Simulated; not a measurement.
# k-point convergence of GW for SnSO (1T monolayer (Janus))

Wanted: mesh convergence of the gap correction in SnSO (1T monolayer (Janus)).

Program: an electronic-structure code. Level of theory: G0W0 on PBE, plane waves, PAW; PAW set soft_1. Results are calculated unless marked as measured.

Most raw output is cut from this account.

**1. The starting structure**

The cell holds 3 atoms: 1 Sn, 1 O and 1 S. Cell: a = 3.463 Å, b = 3.463 Å, c = 28.200 Å, α = 90.0°, β = 90.0°, γ = 120.0°. Vacuum lies along c.

The structure was relaxed with PBE. The runs that relaxed it are not among those shown. The Coulomb interaction is cut off across the vacuum.

**2. The 3×3×1 mesh**

Now the one-shot GW correction: screening in the RPA, then the self-energy of the levels asked for. This step takes PAW set soft_1 files.

Input file input.yaml:

```yaml
crystal:
  lattice:
    - [3.4627542036, 0.0, 0.0]
    - [-1.7313771018, 2.9988331074, 0.0]
    - [0.0, 0.0, 28.2]
  atoms:
    - { symbol: Sn, position: [0.0, 0.0, 0.5105366103] }
    - { symbol: O, position: [0.3333333333, 0.6666666667, 0.5439475184] }
    - { symbol: S, position: [0.6666666667, 0.3333333333, 0.4560524816] }
  periodic: [true, true, false]
kpoints:
  mp_grid: { grid: [3, 3, 1] }
hamiltonian:
  xc: pbe
  pseudopotentials: { kind: paw, paw: { folder: soft_1 } }
scf:
  occupations: { method: fixed }
gw:
  n_empty_bands: 263
  ecut_chi: 54.0
  qp_bands: [v2, c2]
  qp_kpoints: band_edges
  screening: { model: contour_deformation }
```

Launch:

```sh
$ dft run input.yaml --threads 4 --pin off --max-ram 17510MiB --backend cpu --events-out ev --progress --plain --runs-dir out
```

Run time: 21 s. Hardware: 4 threads of Arm Neoverse V1, shared host; peak memory 1.6 GiB; 77 s of CPU time.

This step gave:

```
bands summed                                 : 276
plane waves in the screening matrix          : 261
q-points in the mesh                         : 9
G0W0 gap on the mesh                         : 1.547 eV
k of the valence top                         : 0, 0, 0
k of the conduction bottom                   : 0, 0, 0
starting gap on the mesh                     : 0.8293 eV
Z at the valence top                         : 0.6476
Z at the conduction bottom                   : 0.6835
least direct G0W0 gap on the computed points : 1.547 eV
```

The gap on the mesh goes from 0.83 eV to 1.55 eV, a correction of +0.72 eV. Between the two edge states, bare exchange in place of the xc potential would open the gap by 6.53 eV, and correlation takes back 5.82 eV.

**3. The 6×6×1 mesh**

Only the mesh changes. It samples the long-range screening, which converges on its own terms.

input.yaml: that of step 2 with these lines changed.

```diff
@@ -11,3 +11,3 @@
 kpoints:
-  mp_grid: { grid: [3, 3, 1] }
+  mp_grid: { grid: [6, 6, 1] }
 hamiltonian:
```

Wall time 76 s (4 threads); peak memory 2.1 GiB; 4.8 min of CPU time.

This step gave:

- bands summed: 276
- plane waves in the screening matrix: 261
- q-points in the mesh: 36
- G0W0 gap on the mesh: 2.323 eV
- k of the valence top: 0, 0, 0
- k of the conduction bottom: 0, 0, 0
- starting gap on the mesh: 0.8549 eV
- Z at the valence top: 0.7182
- Z at the conduction bottom: 0.7560
- least direct G0W0 gap on the computed points: 2.323 eV

Against the run with 3×3×1 mesh, 263 empty bands, screening to 54 eV, PAW set soft_1 files, the gap moves by +0.78 eV, while the start moved by +0.03 eV.

**4. The 9×9×1 mesh**

input.yaml: that of step 3 with these lines changed.

```diff
@@ -11,3 +11,3 @@
 kpoints:
-  mp_grid: { grid: [6, 6, 1] }
+  mp_grid: { grid: [9, 9, 1] }
 hamiltonian:
```

Elapsed: 4.3 min, on 4 threads; peak memory 2 GiB; 17 min of CPU time.

This step gave:

```yaml
bands_summed: 276
plane_waves_in_the_screening_matrix: 261
g0w0_gap_on_the_mesh: 2.297 eV
k_of_the_valence_top: 0, 0, 0
k_of_the_conduction_bottom: 0, 0, 0
starting_gap_on_the_mesh: 0.8586 eV
least_direct_g0w0_gap_on_the_computed_points: 2.297 eV
```

Against the run with 6×6×1 mesh, 263 empty bands, screening to 54 eV, PAW set soft_1 files, the gap moves by −0.03 eV.

**5. The meshes together**

Times are wall times on 4 threads of Arm Neoverse V1, shared host, good to a factor of about two.

```
 mesh  points  irreducible  start (eV)  G0W0 (eV)  shift (eV)  mean of 1 + 4πα/V (set by the cell height)     time
3×3×1       9            3       0.829      1.547      +0.718                                        2.64     21 s
6×6×1      36            7       0.855      2.323      +1.468                                        1.93     76 s
9×9×1      81           12       0.859      2.297      +1.438                                        1.84  4.3 min
```

**6. Summary of results**

| Quantity | Value |
| --- | --- |
| 3×3×1 | 1.547 eV (shift +0.718) |
| 6×6×1 | 2.323 eV (shift +1.468) |
| 9×9×1 | 2.297 eV (shift +1.438) |
| settings | PBE start, 263 empty bands, 54 eV |

In words: The shift is +0.72 eV on 3×3×1 and +1.44 eV on 9×9×1; the last step moves it by −0.030 eV. The mean of 1 + 4πα/V (set by the cell height) ranges from 1.84 to 2.64 and ends at 1.84; the coarsest mesh overstates it. From 9 to 81 points the time grows 12-fold. Bands and cutoff are modest here, so the values stand off the basis limit. The mesh in the plane is coarse for a sheet; gap and any exciton binding can still move on denser ones. The many-body steps are scalar-relativistic: spin-orbit coupling is not in them.

[Paths, hosts, dates, memory and timing lines, banners, echoed tables and standing remarks are left out of the program output.]

[Logs are printed without paths, hosts, clocks, repeated set-up lines and the standing remarks that a program may print on its own settings, such as how far it seeks lower states.]

[Runs of the session that timed out or met a known fault of the program may be left out.]

[Cells called generated may have been cut or substituted from an entry of the Crystallography Open Database or the Materials Project.]

[Hosts, paths, dates, database ids (printed as entryN), source tags and the programs' standing remarks are cut or masked in the printed files.]
